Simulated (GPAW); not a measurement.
# How the k mesh moves the magnetism of KVI3

Aim: see how far moments and order energies of KVI3 move with the k mesh, and what each rung costs.

Program: GPAW 26.7.0. Level of theory: PBE with U = 2.56 eV on V d; plane waves with GPAW's PAW setups, scalar-relativistic. Results are calculated unless marked as measured.

## (1) The starting structure

The structure is cubic, space group Pm-3m (No. 221). Conventional cell: a = 4.610 Å, b = 4.610 Å, c = 4.610 Å, α = 90.00°, β = 90.00°, γ = 90.00°. Nearest to K lie 12 I at 3.26 Å. Nearest to V lie 6 I at 2.30 Å. Nearest to I lie 2 V at 2.30 Å and 4 K at 3.26 Å. invented: KVF3 (Pm-3m) with I for F. Farther neighbours and most contacts between anions are not listed.

Coordinates:

```
K V I
1.0
     4.60980    0.00000    0.00000
     0.00000    4.60980    0.00000
     0.00000    0.00000    4.60980
K V I
1 1 3
Direct
  0.00000 0.00000 0.00000
  0.50000 0.50000 0.50000
  0.50000 0.50000 0.00000
  0.00000 0.50000 0.50000
  0.50000 0.00000 0.50000
```

The cell is a made-up one and need not be a known phase.

The V–I (2.30 Å) distance is far shorter than such contacts usually are: the cell is unrelaxed and compressed, and its state need not be the compound's.

## (2) Rung 1 (mesh 2×2×2), start ferro +

The ladder starts at a coarse mesh; cost grows with the number of points.

File order1.py:

```python
import json
import numpy as np
from ase import Atoms
from ase.parallel import paropen, parprint
from gpaw import GPAW

atoms = Atoms(['K', 'V', 'I', 'I', 'I'],
    cell=[[4.609797, 0.0, 0.0],
         [0.0, 4.609797, 0.0],
         [0.0, 0.0, 4.609797]],
    scaled_positions=[[0.0, 0.0, 0.0],
         [0.5, 0.5, 0.5],
         [0.5, 0.5, 0.0],
         [0.0, 0.5, 0.5],
         [0.5, 0.0, 0.5]],
    pbc=True,
    magmoms=[0.0, 2.0, 0.0, 0.0, 0.0])
atoms.calc = GPAW(mode={'name': 'pw', 'ecut': 550},
    xc='PBE',
    kpts={'size': (2, 2, 2), 'gamma': True},
    occupations={'name': 'fermi-dirac', 'width': 0.05},
    convergence={'density': 1e-05, 'energy': 1e-05},
    maxiter=200,
    setups={'V': ':d,2.56'},
    symmetry={'tolerance': 1e-4},
    txt='order1.txt')
e = atoms.get_potential_energy(force_consistent=True)
res = {'free_energy': e, 'energy_sigma0': atoms.get_potential_energy(), 'fermi_energy': atoms.calc.get_fermi_level()}
res['moments'] = atoms.get_magnetic_moments().tolist()
res['total'] = atoms.get_magnetic_moment()
parprint('site moments (muB):', np.round(res['moments'], 3))
parprint(f"total moment: {res['total']:.3f} muB")
parprint(f'free energy: {e:.6f} eV')
atoms.calc.write('order1.gpw')
with paropen('results.json', 'w') as f:
    json.dump(res, f)
```

Run with:

```sh
OMP_NUM_THREADS=1 mpirun -n 2 gpaw python order1.py > order1.log
```

Numbers of over 12 decimals in the logs are rounded to 6 here.

What it wrote:

```text
site moments (muB): [0.006 1.488 0.009 0.009 0.009]
total moment: 1.680 muB
free energy: -4.593217 eV

--- order1.txt ---
Input parameters:
  mode=PW(ecut=550),
  convergence={'density': 1e-05, 'energy': 1e-05},
  kpts=MonkhorstPack(size=(2, 2, 2), gamma=True),
  maxiter=200,
  occupations=Occupations(name='fermi-dirac', width=0.05),
  setups={'V': ':d,2.56'},
  symmetry=Symmetry(tolerance=0.0001),
  xc=XC(name='PBE')

Diagonalizing LCAO Hamiltonian
Converting LCAO to pw mode
    .----------.
   /|          |
  / |          |
 *  |          |
 |  |          |
 | I|   V      |
 |  .--I-------.
 | /    I     /
 |/          /
 K----------*

Atoms  # Å, Bohr magnetons
|   | symbol |        x |        y |        z |    initial magnetic moments |
|---|--------|----------|----------|----------|-----------------------------|
| 0 |      K | 0.000000 | 0.000000 | 0.000000 | ( 0.0000,  0.0000,  0.0000) |
| 1 |      V | 2.304899 | 2.304899 | 2.304899 | ( 0.0000,  0.0000,  2.0000) |
| 2 |      I | 2.304899 | 2.304899 | 0.000000 | ( 0.0000,  0.0000,  0.0000) |
| 3 |      I | 0.000000 | 2.304899 | 2.304899 | ( 0.0000,  0.0000,  0.0000) |
| 4 |      I | 2.304899 | 0.000000 | 2.304899 | ( 0.0000,  0.0000,  0.0000) |

Unit cell  # Å
| periodic |        x |        y |        z |  lengths |    angles |
|----------|----------|----------|----------|----------|-----------|
|      yes | 4.609797 | 0.000000 | 0.000000 | 4.609797 | 90.000000 |
|      yes | 0.000000 | 4.609797 | 0.000000 | 4.609797 | 90.000000 |
|      yes | 0.000000 | 0.000000 | 4.609797 | 4.609797 | 90.000000 |

Number of symmetries: 48

BZ-sampling:
  Number of BZ points: 8
  Number of IBZ points: 4

  Monkhorst-Pack size: [2, 2, 2]
  Monkhorst-Pack shift: [0.25, 0.25, 0.25]

Plane wave coefficients: 2897
Cutoff: 550.0 eV

Spin-components: 2 (collinear spins)
Bands:           30
Projectors:      26
Spin-degeneracy: 1
Datatype:        complex128

Parallelization:
  kpt:    2
  domain: 1
  band:   1

Density:
  Valence electrons: 43.0
  Components: 2
  Grid points: [25 25 25]
  Charge: 0.0  # |e|

Potential:
  Grid points: [25 25 25]

[... setups left out ...]
Reference energy: -622825.135779  # eV

eigensolver:
  PPCG
  Converge bands: occupied
  niter=2

density mixing:
  MSR1-Mixer
  Pratt-step length: 0.05
  Maximum mixing coefficient: 0.75
  Old densities: 10
  SVD Regularization: 0.005
  Good broyden scale: 1.0
  Trust region scale: 1.0
  Backstep threshold: 4.0
  History deletion threshold: 6.0
  Fourier metric: weight=20.0, sigma=0.015

occupation numbers:
  Fermi-Dirac:
    width: 0.0500  # eV

poisson solver:
  ecut: 4400.0  # eV

xc functional:
  name: PBE with 2 nearest neighbor stencil

convergence criteria:
- Maximum integral of absolute [dens]ity change: 1e-05 electrons / valence electron
- Maximum [total energy] change in last 3 cyles: 1e-05 eV / valence electron
- Maximum integral of absolute [eigenst]ate change: 4e-08 eV^2 / valence electron
maximum number of iterations: 200

SCF iterations
|iter     |      energy | eigst |  dens |  magmom |
|---------|-------------|-------|-------|---------|
|iter:   1|       0s |   -6.191493 | +0.51 |       |  +2.0052|
|iter:   2|       0s |   -4.736888 | -0.34 | -0.88 |  +2.0550|
|iter:   3|       1s |   -4.375811 | -1.66 | -1.15 |  +2.0605|
|iter:   4|       2s |   -4.291657 | -2.59 | -1.37 |  +1.9418|
|iter:   5|       3s |   -4.264656 | -2.42 | -1.49 |  +1.7531|
|iter:   6|       3s |   -4.289641 | -2.99 | -1.76 |  +1.6271|
|iter:   7|       4s |   -4.348183 | -2.84 | -2.00 |  +1.4943|
|iter:   8|       5s |   -4.418481 | -3.32 | -2.28 |  +1.5007|
|iter:   9|       6s |   -1.537657 | -1.10 | -2.19 |  +1.6383|
|iter:  10|       6s |   -4.515564 | -0.73 | -1.24 |  +1.5449|
|iter:  11|       7s |   -4.561084 | -2.50 | -2.33 |  +1.5828|
|iter:  12|       8s |   -4.566474 | -3.21 | -2.52 |  +1.6212|
|iter:  13|       9s |   -4.564130 | -3.41 | -2.43 |  +1.6604|
|iter:  14|      10s |   -4.566617 | -3.42 | -2.37 |  +1.6567|
|iter:  15|      10s |   -4.567122 | -4.38 | -2.76 |  +1.6796|
|iter:  16|      11s |   -4.567018 | -5.85 | -3.66 |  +1.6785|
|iter:  17|      12s |   -4.567085c| -6.35 | -3.95 |  +1.6793|
|iter:  18|      13s |   -4.567051c| -7.28 | -4.27 |  +1.6796|
|iter:  19|      13s |   -4.567056c| -7.75c| -4.71 |  +1.6800|
|iter:  20|      14s |   -4.567056c| -7.97c| -5.32c|  +1.6801|

Converged in 20 steps
Energy contributions relative to reference atoms: (reference = -622825.135779)

Energy contributions:
  Kinetic:         184.531584
  Coulomb:        -144.512662
  Zero:             -0.765319
  External:          0.000000
  Xc:              -43.794498
  Entropy:          -0.052322
  Spinorbit:         0.000000
  ----------------------------
  Free energy:      -4.593217
  Extrapolated:     -4.567056

dipole moment: (-39.356390, -39.356390, -39.356390)  # |e|*Ang

Total magnetic moment: (0.000000, 0.000000, 1.680081)

Local magnetic moments
|        x |        y |        z |
|----------|----------|----------|
| 0.000000 | 0.000000 | 0.006147 |  # K    0
| 0.000000 | 0.000000 | 1.488456 |  # V    1
| 0.000000 | 0.000000 | 0.009328 |  # I    2
| 0.000000 | 0.000000 | 0.009328 |  # I    3
| 0.000000 | 0.000000 | 0.009328 |  # I    4

Fermi level: 11.080
Eigenvalues  # (at kpt = [0.000, 0.000, 0.000])
| band index |      eig [eV] | occ [0-1] |      eig [eV] | occ [0-1] |
|------------|---------------|-----------|---------------|-----------|
|          0 |       -53.377 |     1.000 |       -51.889 |     1.000 |
|        ... |               |           |               |           |
|         15 |         8.155 |     1.000 |         8.201 |     1.000 |
|         16 |         8.155 |     1.000 |         8.201 |     1.000 |
|         17 |         8.293 |     1.000 |        10.329 |     1.000 |
|         18 |         8.293 |     1.000 |        10.329 |     1.000 |
|         19 |         8.293 |     1.000 |        10.329 |     1.000 |
|         20 |        10.353 |     1.000 |        10.404 |     1.000 |
|         21 |        10.353 |     1.000 |        10.404 |     1.000 |
|         22 |        10.353 |     1.000 |        10.404 |     1.000 |
|         23 |        11.905 |     0.000 |        12.440 |     0.000 |
|         24 |        11.905 |     0.000 |        12.440 |     0.000 |
|         25 |        12.621 |     0.000 |        12.890 |     0.000 |
|         26 |        14.070 |     0.000 |        14.408 |     0.000 |
|         27 |        14.070 |     0.000 |        14.408 |     0.000 |
|         28 |        15.268 |     0.000 |        15.842 |     0.000 |
|         29 |        15.268 |     0.000 |        15.842 |     0.000 |

No gap
No difference between direct/indirect transitions
```

Elapsed: 18 s, on 2 MPI ranks of Arm Neoverse V1, shared host; peak memory 0.41 GiB; 37 s of CPU time.

Spin moment in the augmentation sphere by atom:

| atom | spin moment in the augmentation sphere (μB) |
| --- | --- |
| K1 | 0.01 |
| V2 | 1.49 |
| I3 | 0.01 |
| I4 | 0.01 |
| I5 | 0.01 |

Read from the output:

```yaml
magnetization: 1.680 μB
final_state: ferromagnetic
```

After 20 cycles the largest moment stands at 1.49 μB.

## (3) Rung 2 (mesh 2×2×2), start ferro +

order1.py is that of step 2.

What it wrote:

```text
site moments (muB): [0.006 1.488 0.009 0.009 0.009]
total moment: 1.680 muB
free energy: -4.593217 eV

--- order1.txt ---
Input parameters:
  mode=PW(ecut=550),
  convergence={'density': 1e-05, 'energy': 1e-05},
  kpts=MonkhorstPack(size=(2, 2, 2), gamma=True),
  maxiter=200,
  occupations=Occupations(name='fermi-dirac', width=0.05),
  setups={'V': ':d,2.56'},
  symmetry=Symmetry(tolerance=0.0001),
  xc=XC(name='PBE')

Diagonalizing LCAO Hamiltonian
Converting LCAO to pw mode
    .----------.
   /|          |
  / |          |
 *  |          |
 |  |          |
 | I|   V      |
 |  .--I-------.
 | /    I     /
 |/          /
 K----------*

Atoms  # Å, Bohr magnetons
|   | symbol |        x |        y |        z |    initial magnetic moments |
|---|--------|----------|----------|----------|-----------------------------|
| 0 |      K | 0.000000 | 0.000000 | 0.000000 | ( 0.0000,  0.0000,  0.0000) |
| 1 |      V | 2.304899 | 2.304899 | 2.304899 | ( 0.0000,  0.0000,  2.0000) |
| 2 |      I | 2.304899 | 2.304899 | 0.000000 | ( 0.0000,  0.0000,  0.0000) |
| 3 |      I | 0.000000 | 2.304899 | 2.304899 | ( 0.0000,  0.0000,  0.0000) |
| 4 |      I | 2.304899 | 0.000000 | 2.304899 | ( 0.0000,  0.0000,  0.0000) |

Number of symmetries: 48

BZ-sampling:
  Number of BZ points: 8
  Number of IBZ points: 4

  Monkhorst-Pack size: [2, 2, 2]
  Monkhorst-Pack shift: [0.25, 0.25, 0.25]

Plane wave coefficients: 2897
Cutoff: 550.0 eV

Spin-components: 2 (collinear spins)
Bands:           30
Projectors:      26
Spin-degeneracy: 1
Datatype:        complex128

Parallelization:
  kpt:    2
  domain: 1
  band:   1

Density:
[...]
|iter:  19|      14s |   -4.567056c| -7.75c| -4.71 |  +1.6800|
|iter:  20|      15s |   -4.567056c| -7.97c| -5.32c|  +1.6801|

Converged in 20 steps
Energy contributions relative to reference atoms: (reference = -622825.135779)

Energy contributions:
  Kinetic:         184.531584
  Coulomb:        -144.512662
  Zero:             -0.765319
  External:          0.000000
  Xc:              -43.794498
  Entropy:          -0.052322
  Spinorbit:         0.000000
  ----------------------------
  Free energy:      -4.593217
  Extrapolated:     -4.567056

dipole moment: (-39.356390, -39.356390, -39.356390)  # |e|*Ang

Total magnetic moment: (0.000000, 0.000000, 1.680081)

Local magnetic moments
|        x |        y |        z |
|----------|----------|----------|
| 0.000000 | 0.000000 | 0.006147 |  # K    0
| 0.000000 | 0.000000 | 1.488456 |  # V    1
| 0.000000 | 0.000000 | 0.009328 |  # I    2
| 0.000000 | 0.000000 | 0.009328 |  # I    3
| 0.000000 | 0.000000 | 0.009328 |  # I    4

Fermi level: 11.080
Eigenvalues  # (at kpt = [0.000, 0.000, 0.000])
| band index |      eig [eV] | occ [0-1] |      eig [eV] | occ [0-1] |
|------------|---------------|-----------|---------------|-----------|
|          0 |       -53.377 |     1.000 |       -51.889 |     1.000 |
|        ... |               |           |               |           |
|         15 |         8.155 |     1.000 |         8.201 |     1.000 |
|         16 |         8.155 |     1.000 |         8.201 |     1.000 |
|         17 |         8.293 |     1.000 |        10.329 |     1.000 |
|         18 |         8.293 |     1.000 |        10.329 |     1.000 |
[...]
|         26 |        14.070 |     0.000 |        14.408 |     0.000 |
|         27 |        14.070 |     0.000 |        14.408 |     0.000 |
|         28 |        15.268 |     0.000 |        15.842 |     0.000 |
|         29 |        15.268 |     0.000 |        15.842 |     0.000 |

No gap
No difference between direct/indirect transitions
```

Run time: 19 s. Hardware: 2 MPI ranks; peak memory 0.41 GiB.

Spin moment in the augmentation sphere by atom:

| atom | spin moment in the augmentation sphere (μB) |
| --- | --- |
| K1 | 0.01 |
| V2 | 1.49 |
| I3 | 0.01 |
| I4 | 0.01 |
| I5 | 0.01 |

Numbers from this step:

| Item | Value |
| --- | --- |
| magnetization | 1.680 μB |
| final state | ferromagnetic |

The largest moment is that of rung 1, at 1.0 times its CPU time.

## (4) Rung 3 (mesh 4×4×4), start ferro +

order1.py is the script of step 3 with these lines changed:

```diff
@@ -19,3 +19,3 @@
     xc='PBE',
-    kpts={'size': (2, 2, 2), 'gamma': True},
+    kpts={'size': (4, 4, 4), 'gamma': True},
     occupations={'name': 'fermi-dirac', 'width': 0.05},
```

What it wrote:

```text
site moments (muB): [0.01  2.261 0.049 0.049 0.049]
total moment: 2.972 muB
free energy: -5.644352 eV

--- order1.txt ---
Input parameters:
  mode=PW(ecut=550),
  convergence={'density': 1e-05, 'energy': 1e-05},
  kpts=MonkhorstPack(size=(4, 4, 4), gamma=True),
  maxiter=200,
  occupations=Occupations(name='fermi-dirac', width=0.05),
  setups={'V': ':d,2.56'},
  symmetry=Symmetry(tolerance=0.0001),
  xc=XC(name='PBE')

[...]
|         17 |         8.092 |     1.000 |        10.408 |     1.000 |
|         18 |         8.092 |     1.000 |        10.408 |     1.000 |
[...]
|         26 |        14.094 |     0.000 |        14.691 |     0.000 |
|         27 |        14.094 |     0.000 |        14.691 |     0.000 |
|         28 |        15.225 |     0.000 |        16.164 |     0.000 |
|         29 |        15.225 |     0.000 |        16.164 |     0.000 |

No gap
No difference between direct/indirect transitions

[key lines of the parts left out:]
Free energy:      -5.644352
Converged in 14 steps
dipole moment: (-39.379315, -39.379315, -39.379315)  # |e|*Ang
Fermi level: 11.039
```

Elapsed: 24 s, on 2 MPI ranks; peak memory 0.43 GiB; 48 s of CPU time.

Numbers from this step:

```
magnetization  : 2.972 μB
final state    : ferromagnetic
largest moment : 2.261 μB
```

The largest moment moves by +0.77 μB from rung 2, at 1.2 times its CPU time.

## (5) Rung 4 (mesh 4×4×4), start ferro +

order1.py is that of step 4.

What it wrote:

```text
site moments (muB): [0.01  2.261 0.049 0.049 0.049]
total moment: 2.972 muB
free energy: -5.644352 eV

--- order1.txt ---
Input parameters:
  mode=PW(ecut=550),
  convergence={'density': 1e-05, 'energy': 1e-05},
  kpts=MonkhorstPack(size=(4, 4, 4), gamma=True),
  maxiter=200,
  occupations=Occupations(name='fermi-dirac', width=0.05),
  setups={'V': ':d,2.56'},
  symmetry=Symmetry(tolerance=0.0001),
  xc=XC(name='PBE')

[...]
|         17 |         8.092 |     1.000 |        10.408 |     1.000 |
|         18 |         8.092 |     1.000 |        10.408 |     1.000 |
[...]
|         26 |        14.094 |     0.000 |        14.691 |     0.000 |
|         27 |        14.094 |     0.000 |        14.691 |     0.000 |
|         28 |        15.225 |     0.000 |        16.164 |     0.000 |
|         29 |        15.225 |     0.000 |        16.164 |     0.000 |

No gap
No difference between direct/indirect transitions

[key lines of the parts left out:]
Free energy:      -5.644352
Converged in 14 steps
dipole moment: (-39.379315, -39.379315, -39.379315)  # |e|*Ang
Fermi level: 11.039
```

Elapsed: 24 s, on 2 MPI ranks; peak memory 0.43 GiB; 48 s of CPU time.

Read from the output:

```yaml
magnetization: 2.972 μB
final_state: ferromagnetic
largest_moment: 2.261 μB
```

The largest moment is that of rung 3, at 1.0 times its CPU time.

## (6) Rung 5 (mesh 6×6×6), start ferro +

order1.py is the script of step 5 with these lines changed:

```diff
@@ -19,3 +19,3 @@
     xc='PBE',
-    kpts={'size': (4, 4, 4), 'gamma': True},
+    kpts={'size': (6, 6, 6), 'gamma': True},
     occupations={'name': 'fermi-dirac', 'width': 0.05},
```

What it wrote:

```text
site moments (muB): [0.01  2.278 0.046 0.046 0.046]
total moment: 2.986 muB
free energy: -5.681576 eV

--- order1.txt ---
Input parameters:
  mode=PW(ecut=550),
  convergence={'density': 1e-05, 'energy': 1e-05},
  kpts=MonkhorstPack(size=(6, 6, 6), gamma=True),
  maxiter=200,
  occupations=Occupations(name='fermi-dirac', width=0.05),
  setups={'V': ':d,2.56'},
  symmetry=Symmetry(tolerance=0.0001),
  xc=XC(name='PBE')

[...]
|         17 |         8.094 |     1.000 |        10.406 |     1.000 |
|         18 |         8.094 |     1.000 |        10.406 |     1.000 |
[...]
|         26 |        14.090 |     0.000 |        14.700 |     0.000 |
|         27 |        14.090 |     0.000 |        14.700 |     0.000 |
|         28 |        15.226 |     0.000 |        16.169 |     0.000 |
|         29 |        15.226 |     0.000 |        16.169 |     0.000 |

No gap
No difference between direct/indirect transitions

[key lines of the parts left out:]
Free energy:      -5.681576
Converged in 13 steps
dipole moment: (-39.380098, -39.380098, -39.380098)  # |e|*Ang
Fermi level: 11.044
```

Run time: 37 s. Hardware: 2 MPI ranks; peak memory 0.46 GiB.

Numbers from this step:

```
magnetization  : 2.986 μB
final state    : ferromagnetic
largest moment : 2.278 μB
```

The largest moment moves by +0.02 μB from rung 4, at 1.5 times its CPU time.

## (7) Side by side

Ladder, by row:

| rung | mesh | state from the first start | moment, first (μB) | CPU time (s) |
| --- | --- | --- | --- | --- |
| 1 | 2x2x2 | ferromagnetic | 1.488 | 36.72 |
| 2 | 2x2x2 | ferromagnetic | 1.488 | 38.39 |
| 3 | 4x4x4 | ferromagnetic | 2.261 | 47.92 |
| 4 | 4x4x4 | ferromagnetic | 2.261 | 48.22 |
| 5 | 6x6x6 | ferromagnetic | 2.278 | 74.39 |

## (8) Outcome

* range of the moment in the table, first start: 1.49 to 2.28 μB
* range of CPU time: 37 s to 74 s
* first rung from which all stay within 0.03 μB of the last: 3

What this shows: From rung 3 on the result stays within 0.017 μB of the last rung, inside the margin of 0.03 μB set for it, at 64 % of the last rung's cost. Rungs 1 and 2 and 3 and 4 have the same input, so their agreement tests nothing. Only the parallel start was run, so no other order was compared. Under a U a part-filled d shell can order its orbitals; no such lower state was searched for, and the cell's symmetry can forbid it.

[Logs and program files are shortened in this print: banners, set-up blocks, solver, clock and traceback lines can be left out without a mark of their own.]

[Logs are printed without paths, hosts, clocks, repeated set-up lines and the standing remarks that a program may print on its own settings, such as how far it seeks lower states.]

[Hosts, paths, dates, database ids (printed as entryN), source tags and the programs' standing remarks are cut or masked in the printed files.]

[Where a cell is said to come from a database of computed structures, the database is the Materials Project.]
